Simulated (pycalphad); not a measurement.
CALPHAD calculation (pycalphad, COST 507 light-alloy database (1999)), 1 atm. The data set is of 1999 and partly superseded. Not assessed as a whole: an extrapolation from subsystems, which can miss ternary compounds. Amounts are mole fractions of atoms.

Problem. Give the equilibrium state of Mg-1.107Zn-1.46Cu-4.134Al (wt.%) at 850 K.

Solution. HCP_A3, fraction 0.735, with 0.29 Zn, 0.01 Cu, 2.4 Al wt.%; LIQUID, fraction 0.265, with 3.2 Zn, 5.2 Cu, 8.8 Al wt.%.

Problem. Give the equilibrium state of Mg-1.107Zn-1.46Cu-4.134Al (wt.%) at 730 K.

Solution. HCP_A3, fraction 0.982, with 1.0 Zn, 0.01 Cu, 3.6 Al wt.%; LAVES_C36, fraction 0.018, with 3.3 Zn, 51.7 Cu, 23.7 Al wt.%.

Database names, with the compositions (at.%) that they take in these runs: LAVES_C36: Al 33-35 Mg 33 Cu 29-31 Zn 2. HCP_A3 is hcp.
